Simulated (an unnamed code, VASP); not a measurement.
**Cross-check of HfCuNi (HfCuNi in the AlB2 type) between VASP and the unnamed code**

Wanted: the spread between two codes on one cell, functional and k mesh. The cell is generated by rule, not measured, and may not be a known phase. The cell is taken from a series of runs on this material, whose earlier steps may have relaxed, scaled, displaced or heated it; both programs get it as it stands.

Calculated with the unnamed code; plane waves, with VASP 6.6.1 beside it; PBEsol.

The structure was built from a prototype and need not be the compound's stable phase.

**1. The starting structure**

The structure is hexagonal, space group P-6m2 (No. 187). Conventional cell: a = 4.105 Å, b = 4.105 Å, c = 2.933 Å, α = 90.00°, β = 90.00°, γ = 120.00°. Nearest to Hf lie 6 Cu at 2.79 Å and 6 Ni at 2.79 Å and 2 Hf at 2.93 Å. Cu has 3 Ni at 2.37 Å and 6 Hf at 2.79 Å nearest. Nearest to Ni lie 3 Cu at 2.37 Å and 6 Hf at 2.79 Å. Farther neighbours are not listed.

**2. The unnamed code: relaxation of cell and atoms, PBEsol**

The unnamed code runs on its PAW soft_1 files.

The relaxed volume is the usual yardstick between codes: in a stiff, nearly cubic crystal its relative difference is about their pressure difference at one cell divided by the bulk modulus.

The input, input.yaml:

```yaml
crystal:
  lattice:
    - [4.1045878575, 0.0, 0.0]
    - [-2.0522939288, 3.5546773567, 0.0]
    - [0.0, 0.0, 2.9328769812]
  atoms:
    - { symbol: Hf, position: [0.0, 0.0, 0.0] }
    - { symbol: Cu, position: [0.3333333333, 0.6666666667, 0.5] }
    - { symbol: Ni, position: [0.6666666667, 0.3333333333, 0.5] }
kpoints:
  mp_grid: { grid: [9, 9, 10] }
hamiltonian:
  xc: pbesol
  pseudopotentials: { kind: paw, paw: { folder: soft_1 }, xc_functional: pbe }
scf:
  occupations: { method: methfessel_paxton, width: 0.2 }
output:
  forces: true
  stress: true
  eigenvalues: true
relax:
  adjacent_minimum: "off"
  f_tol: 0.001
  max_steps: 60
  cell: { stress_tol: 0.01 }
```

Launch:

```sh
$ dft run input.yaml --threads 4 --pin off --max-ram 12288MiB --backend cpu --events-out ev --progress --plain --runs-dir out
```

Numbers of over 12 decimals in the logs are rounded to 6 here.

The log of the run:

```text
Engine: dft, aarch64-unknown-linux-gnu
Pseudopotentials: kind: paw
Pseudopotential: Hf, paw, valence charge 26, recommended cutoff 420 eV (normal), soft_1/Hf.paw
Pseudopotential: Cu, paw, valence charge 19, recommended cutoff 420 eV (normal), soft_1/Cu.paw
Pseudopotential: Ni, paw, valence charge 18, recommended cutoff 420 eV (normal), soft_1/Ni.paw
Functional definition: PBEsol
  exchange = pbesol_x
  correlation = pbesol_c
Crystal: 3 atoms, lattice volume = 42.792 Å³
Basis set: ecut = 420 eV, 825 PW (Γ), exchange–correlation on 60×60×40 points (8 copies of the dense FFT grid, shifted against one another)
Bands: 38, of which v1, the nominal top of the filled ones, is band 32 counted from 1 (31 counted from 0)
Symmetry: 12 space group operations
Space group: P-6m2 (ITA 187), of the structure as read, at distance tolerance 3.5e-5 Å
k-points: 72 of 810 (time reversal used)
Non-local potential: Hf, projectors of the file, l = 0: 3, l = 1: 2, l = 2: 2, l = 3: 3
Non-local potential: Cu, projectors of the file, l = 0: 3, l = 1: 2, l = 2: 3, l = 3: 1
Non-local potential: Ni, projectors of the file, l = 0: 3, l = 1: 2, l = 2: 3, l = 3: 1
PAW form: soft (Blöchl's): semilocal exchange-correlation on the pseudo side does not see the compensation charge
PAW frozen core: Hf, regenerated for the run's functional, and the local potential with it (the file was generated under x = pbe(κ = 0.804, μ = 0.219515), c = pbe(β = 0.066725))
PAW frozen core: Cu, regenerated for the run's functional, and the local potential with it (the file was generated under x = pbe(κ = 0.804, μ = 0.219515), c = pbe(β = 0.066725))
PAW frozen core: Ni, regenerated for the run's functional, and the local potential with it (the file was generated under x = pbe(κ = 0.804, μ = 0.219515), c = pbe(β = 0.066725))
PAW one-centre angular grid: Hf, 590 points (default); XC on 64 Gauss nodes
PAW one-centre angular grid: Cu, 590 points (default); XC on 64 Gauss nodes
PAW one-centre angular grid: Ni, 590 points (default); XC on 64 Gauss nodes
Initial density: superposition of atomic densities (chi_scale 0.1, normalization cell, long waves kept (reshape's long-wave potential 0.00 eV rms))
Initial wavefunctions: pseudopotential atomic-orbital guess
Functional: x = pbesol(κ = 0.804, μ = 0.123457), c = pbesol(β = 0.046)
SCF iter   1: F=—  HF=-28009.426224 eV  |F-HF|=—  |Δ(HF+E_count)|=         —  Δρ=9.88e-1  dr2=3.51e2  ethr=3.10e-3  ⟨swp⟩=5.2  Hψ=8884  notcnv=0
preconditioner: auto → Kerker (q_TF=auto, 2.910 Å⁻¹)  [metal: Δε(μ)=0.020 eV  Ē_g=14.276 eV  σ=0.200 eV  W_gap=0.08  n_scr=20 (ndim 8)  ℏωp=38.1 eV  f_vac=0.000  D(μ)=4.87/eV (n_scr^D=58)]
SCF iter   2: F=—  HF=-27996.846879 eV  |F-HF|=—  |Δ(HF+E_count)|=    1.26e1  S|Δr|=    0.00e0  Δρ=4.21e-1  dr2=7.06e1  ethr=3.10e-3  ⟨swp⟩=3.3  Hψ=6326  notcnv=0  defer=73
SCF iter   3: F=—  HF=-27993.780882 eV  |F-HF|=—  |Δ(HF+E_count)|=    3.07e0  S|Δr|=    0.00e0  Δρ=7.17e-2  dr2=3.56e0  ethr=3.10e-3  ⟨swp⟩=2.3  Hψ=4333  notcnv=0  defer=82
SCF iter   4: F=—  HF=-27993.464894 eV  |F-HF|=—  |Δ(HF+E_count)|=   3.16e-1  S|Δr|=    0.00e0  Δρ=4.48e-2  dr2=1.10e0  ethr=3.10e-3  ⟨swp⟩=2.1  Hψ=4361  notcnv=0  defer=89
SCF iter   5: F=—  HF=-27993.404491 eV  |F-HF|=—  |Δ(HF+E_count)|=   6.04e-2  S|Δr|=    0.00e0  Δρ=2.33e-2  dr2=4.00e-1  ethr=1.74e-3  ⟨swp⟩=2.0  Hψ=3747  notcnv=0  defer=89
SCF iter   6: F=—  HF=-27993.314031 eV  |F-HF|=—  |Δ(HF+E_count)|=   9.05e-2  S|Δr|=    0.00e0  Δρ=1.40e-2  dr2=9.87e-2  ethr=6.36e-4  ⟨swp⟩=2.0  Hψ=4908  notcnv=0  defer=90
SCF iter   7: F=—  HF=-27993.297172 eV  |F-HF|=—  |Δ(HF+E_count)|=   1.69e-2  S|Δr|=    0.00e0  Δρ=1.01e-2  dr2=3.59e-2  ethr=1.57e-4  ⟨swp⟩=2.0  Hψ=3241  notcnv=0  defer=89
SCF iter   8: F=—  HF=-27993.296290 eV  |F-HF|=—  |Δ(HF+E_count)|=   8.83e-4  S|Δr|=    0.00e0  Δρ=3.24e-3  dr2=3.81e-3  ethr=5.70e-5  ⟨swp⟩=1.9  Hψ=3270  notcnv=0  defer=90
SCF iter   9: F=—  HF=-27993.295828 eV  |F-HF|=—  |Δ(HF+E_count)|=   4.61e-4  S|Δr|=    0.00e0  Δρ=7.22e-4  dr2=2.75e-4  ethr=6.06e-6  ⟨swp⟩=2.0  Hψ=3443  notcnv=0  defer=91
SCF iter  10: F=—  HF=-27993.295804 eV  |F-HF|=—  |Δ(HF+E_count)|=   2.47e-5  S|Δr|=    0.00e0  Δρ=1.48e-4  dr2=1.16e-5  ethr=4.36e-7  ⟨swp⟩=2.2  Hψ=4063  notcnv=0  defer=91
SCF iter  11: F=—  HF=-27993.295791 eV  |F-HF|=—  |Δ(HF+E_count)|=   1.32e-5  S|Δr|=    0.00e0  Δρ=1.03e-4  dr2=3.15e-6  ethr=1.84e-8  ⟨swp⟩=2.5  Hψ=4695  notcnv=0  defer=91
SCF iter  12: F=—  HF=-27993.295790 eV  |F-HF|=—  |Δ(HF+E_count)|=   4.55e-7  S|Δr|=    0.00e0  Δρ=3.45e-5  dr2=3.95e-7  ethr=4.99e-9  ⟨swp⟩=2.2  Hψ=4881  notcnv=0  defer=91
SCF iter  13: F=-27993.295790 eV  HF=-27993.295790 eV  |F-HF|=1.23e-7  |Δ(HF+E_count)|=   1.45e-8  S|Δr|=    0.00e0  Δρ=1.57e-5  dr2=9.96e-8  ethr=1.59e-10  ⟨swp⟩=13.1  Hψ=16447  notcnv=0
SCF 1 converged in 13 iterations: F = -27993.295790 eV  dr2 = 9.96e-8
[...]
preconditioner: auto → Kerker (q_TF=auto, 2.910 Å⁻¹)  [metal: Δε(μ)=0.033 eV  Ē_g=13.401 eV  σ=0.200 eV  W_gap=0.14  n_scr=20 (ndim 8)  ℏωp=38.1 eV  f_vac=0.000  D(μ)=2.49/eV (n_scr^D=26)]
SCF iter   2: F=—  HF=-27993.295787 eV  |F-HF|=—  |Δ(HF+E_count)|=   1.08e-5  S|Δr|=    0.00e0  Δρ=4.61e-5  dr2=1.38e-6  ethr=1.32e-8  ⟨swp⟩=1.7  Hψ=2796  notcnv=0
SCF iter   3: F=—  HF=-27993.295794 eV  |F-HF|=—  |Δ(HF+E_count)|=   7.28e-6  S|Δr|=    0.00e0  Δρ=2.58e-5  dr2=4.57e-7  ethr=2.19e-9  ⟨swp⟩=2.2  Hψ=4364  notcnv=0
SCF iter   4: F=—  HF=-27993.295794 eV  |F-HF|=—  |Δ(HF+E_count)|=   5.38e-8  S|Δr|=    0.00e0  Δρ=7.35e-6  dr2=3.34e-8  ethr=7.26e-10  ⟨swp⟩=1.5  Hψ=3015  notcnv=0
SCF iter   5: F=—  HF=-27993.295794 eV  |F-HF|=—  |Δ(HF+E_count)|=   3.77e-9  S|Δr|=    0.00e0  Δρ=2.48e-6  dr2=2.12e-9  ethr=5.29e-11  ⟨swp⟩=2.2  Hψ=4387  notcnv=0
SCF iter   6: F=-27993.295794 eV  HF=-27993.295794 eV  |F-HF|=1.09e-9  |Δ(HF+E_count)|=   1.91e-9  S|Δr|=    0.00e0  Δρ=1.88e-6  dr2=6.33e-10  ethr=3.19e-12  ⟨swp⟩=6.7  Hψ=13738  notcnv=0
SCF 2 converged in 6 iterations: F = -27993.295794 eV  dr2 = 6.33e-10
relax step   2: F+E_penalty+E_count = -27993.29579439 eV  Δ(F+E_penalty+E_count) = -4.426e-6 eV  max|allowed force component| = 1.234e-16 eV/Å  Δτ_max = 0.0000 Å  P = +0.012 GPa  Ω = 42.783 Å³  energy of the carried Pulay correction = +3.825e-6 eV  (6 SCF iters, dr2 threshold 2.01e-9 eV, accepted)
[...]
relax step   3: F+E_penalty+E_count = -27993.29579353 eV  Δ(F+E_penalty+E_count) = +8.558e-7 eV  max|allowed force component| = 1.079e-16 eV/Å  Δτ_max = 0.0000 Å  P = +0.004 GPa  Ω = 42.785 Å³  energy of the carried Pulay correction = +2.872e-6 eV  (5 SCF iters, dr2 threshold 5.07e-10 eV, accepted)
[...]
relax step   4: F+E_penalty+E_count = -27993.29579122 eV  Δ(F+E_penalty+E_count) = +2.310e-6 eV  max|allowed force component| = 1.172e-16 eV/Å  Δτ_max = 0.0000 Å  P = +0.004 GPa  Ω = 42.785 Å³  stress off target by 5.74e-3 GPa  SCF on the basis re-selected at this cell (its energy is not comparable with the rows above)  (6 SCF iters)
basis re-selected at this cell: Δ(F+E_penalty+E_count) = +2.310e-6 eV, ΔP = +0.000 GPa vs the last step (what re-selecting the basis moved, of the pressure what is left beyond the Pulay correction that the steps carried, after the strain that the cell walked since its last selection, with what the two solves' SCF thresholds leave and, on support functions, any second-order correction that the steps lacked; it is no m [...]
SCF converged after 6 iterations
Stability not checked: this state was not tested for a lower state beside it, because cold or Methfessel-Paxton smearing, or corrected tetrahedra, fill the levels in a way that the test cannot read (fill_not_monotonic; see scf.lower_state_search)
Free energy (F): -27993.295791 eV
Harris-Foulkes:  -27993.295791 eV  (|F-HF|=7.28e-12)
Internal energy: -27993.296282 eV  (E = F + TS)
E sigma→0 (E₀):  -27993.295914 eV
Entropy (-TS):   0.000491 eV (0.164 meV/atom)
Fermi energy:    18.443000 eV
--- Per-component energies (eV) ---
  E_band       = -609.384147
  E_kinetic    = 1015.592884
  E_local      = -13330.271537  (includes V_loc(G=0)·N_el)
  E_nonlocal   = 837.071988
  E_hartree    = 6377.762150
  E_xc         = -447.219974
  E_vxc        = -491.323951  (∫ρ·V_xc dr)
  E_paw        = -10974.979132  (= ΣΔE_a)
  E_vpaw       = -1395.979598  (= ΣTr[D̂ρ^β])
  E_aug_tail   = 0.001755  (compensation charges beyond the density's cutoff)
  E_ewald      = -11472.908964
  E_core_change = 1.654548  (= ΣΔE_core)
  E_smearing   = 0.000491  (= −TS)
  E_closure    = 0.000000  (closes the sum)
  Σ components = -27993.295791   (vs F -27993.295791, Δ=0.00e0)
--- Forces (eV/Å), atoms counted from 1 ---
  atom   1  Hf    -0.00000000     0.00000000     0.00000000
  atom   2  Cu    -0.00000000     0.00000000     0.00000000
  atom   3  Ni     0.00000000    -0.00000000    -0.00000000
  max |Σ_I F_I| component: 7.40e-17 eV/Å
--- Stress (GPa, compression-positive) ---
        0.005744      -0.000000      -0.000000
       -0.000000       0.005744       0.000000
       -0.000000       0.000000      -0.000237
  P = ⅓ Tr σ = 0.0037 GPa (0.037 kbar)
--- Band table (eV; the first three rows and the last of 72) ---
  k-point 0: bands = [... 28 lower, 17.1364, 17.1364, 18.0573, 18.0573, 18.3109, 23.2733, 23.2733, 24.4390, ... 2 higher]
  k-point 1: bands = [... 28 lower, 17.0503, 17.0503, 18.3776, 18.3776, 18.5760, 22.5991, 22.5991, 24.4911, ... 2 higher]
  k-point 2: bands = [... 28 lower, 16.9087, 16.9087, 19.1329, 19.1329, 19.2568, 21.6385, 21.6385, 24.3169, ... 2 higher]
  k-point 71: bands = [... 28 lower, 16.8638, 17.5521, 18.1513, 18.4400, 18.5022, 19.8299, 22.5489, 24.3048, ... 2 higher]
--- Relaxed structure (3 steps of the walk, 3 accepted, 1 SCFs on fresh bases) ---
  F+E_penalty+E_count = -27993.29579122 eV   max|allowed force component| = 1.172e-16 eV/Å   (the final SCF, on the basis selected at the relaxed cell)
  cell:  # Å, volume = 42.7854 Å³
    - [4.104611, 2.8867707696902226e-11, 0]
    - [-2.052306, 3.554697, 0]
    - [0, 0, 2.932388]
  atoms:
    - { symbol: Hf, position: [0, 0, 0] }
    - { symbol: Cu, position: [0.333333, 0.666667, 0.500000] }
    - { symbol: Ni, position: [0.666667, 0.333333, 0.500000] }
```

It took 13 s on 4 threads of Arm Neoverse V2, shared host; peak memory 0.51 GiB.

(Continued in part 2 of 2.)

[Lines on the potential files, build, host, timing and source positions are cut from VASP's logs without a mark.]

[Logs are printed without paths, hosts, clocks, repeated set-up lines and the standing remarks that a program may print on its own settings, such as how far it seeks lower states.]

[Hosts, paths, dates, database ids (printed as entryN), source tags and the programs' standing remarks are cut or masked in the printed files.]

[VASP runs that did not converge can be left out without a line of their own.]
